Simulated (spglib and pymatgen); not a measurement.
Here is the system:

```yaml
crystal:
  lattice:
    - [6.46366, 0.00000, 0.00000]
    - [0.00000, 5.86557, 0.00000]
    - [-2.77574, 0.00000, 6.57136]
  atoms:
    - { symbol: K, position: [0.07100, 0.25000, 0.20352] }
    - { symbol: K, position: [0.92900, 0.75000, 0.79648] }
    - { symbol: Y, position: [0.38823, 0.25000, 0.81920] }
    - { symbol: Y, position: [0.61177, 0.75000, 0.18080] }
    - { symbol: Be, position: [0.76772, 0.25000, 0.53591] }
    - { symbol: Be, position: [0.23228, 0.75000, 0.46409] }
    - { symbol: F, position: [0.76799, 0.46480, 0.40545] }
    - { symbol: F, position: [0.23201, 0.53520, 0.59455] }
    - { symbol: F, position: [0.23201, 0.96480, 0.59455] }
    - { symbol: F, position: [0.76799, 0.03520, 0.40545] }
    - { symbol: F, position: [0.55895, 0.25000, 0.59144] }
    - { symbol: F, position: [0.44105, 0.75000, 0.40856] }
    - { symbol: F, position: [0.67969, 0.49885, 0.96563] }
    - { symbol: F, position: [0.32031, 0.50115, 0.03437] }
    - { symbol: F, position: [0.32031, 0.99885, 0.03437] }
    - { symbol: F, position: [0.67969, 0.00115, 0.96563] }
    - { symbol: F, position: [0.98642, 0.25000, 0.73619] }
    - { symbol: F, position: [0.01358, 0.75000, 0.26381] }
```

Determine the space group and list the independent atoms.

Monoclinic, point group 2/m, Pearson symbol mP18; the primitive cell holds 18 atoms. Sites, in one of the equivalent choices of origin:

Space group P2₁/m (No. 11); a = 6.464 Å, b = 5.866 Å, c = 7.134 Å, α = γ = 90.00°, β = 112.90°

```json
[
 {"atom": "K", "site": "2e", "symmetry": "m", "x": "0.0710", "y": "0.2500", "z": "0.2035"},
 {"atom": "Y", "site": "2e", "symmetry": "m", "x": "0.3882", "y": "0.2500", "z": "0.8192"},
 {"atom": "Be", "site": "2e", "symmetry": "m", "x": "0.2323", "y": "0.7500", "z": "0.4641"},
 {"atom": "F", "site": "4f", "symmetry": "1", "x": "0.7680", "y": "0.0352", "z": "0.4054"},
 {"atom": "F", "site": "2e", "symmetry": "m", "x": "0.5589", "y": "0.2500", "z": "0.5914"},
 {"atom": "F", "site": "4f", "symmetry": "1", "x": "0.3203", "y": "0.5011", "z": "0.0344"},
 {"atom": "F", "site": "2e", "symmetry": "m", "x": "0.0136", "y": "0.7500", "z": "0.2638"}
]
```

Structure: Materials Project mp-1211247, relaxed with DFT. Worked out with spglib and pymatgen to 0.01 Å.
